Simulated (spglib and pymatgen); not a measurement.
## YIn5Co in P4/mmm

Space group P4/mmm (No. 123); a = 4.518 Å, b = 4.518 Å, c = 7.405 Å, α = 90.00°, β = 90.00°, γ = 90.00°

```csv
atom,site,symmetry,x,y,z
Y,1a,4/mmm,0.0000,0.0000,0.0000
In,1c,4/mmm,0.5000,0.5000,0.0000
In,4i,2mm.,0.0000,0.5000,0.3067
Co,1b,4/mmm,0.0000,0.0000,0.5000
```

All In atoms are moved by 0.15 Å along [001], the rest is kept.

Question: What space group results, and how do the sites split?

Answer: Tetragonal, point group 4mm (order 8, from 16), Pearson symbol tP7. Sites in one of the equivalent settings:

Space group P4mm (No. 99); a = 4.5178 Å, b = 4.5178 Å, c = 7.4052 Å, α = 90.00°, β = 90.00°, γ = 90.00°

| atom | site | symmetry | x | y | z |
|---|---|---|---|---|---|
| Y | 1a | 4mm | 0.0000 | 0.0000 | 0.0000 |
| In | 1b | 4mm | 0.5000 | 0.5000 | 0.0203 |
| In | 2c | 2mm. | 0.0000 | 0.5000 | 0.7136 |
| In | 2c | 2mm. | 0.0000 | 0.5000 | 0.3269 |
| Co | 1a | 4mm | 0.0000 | 0.0000 | 0.5000 |

Coordinates from mp-1078010 of the Materials Project (computed, not measured). (spglib and pymatgen; tolerance 0.01 Å.)
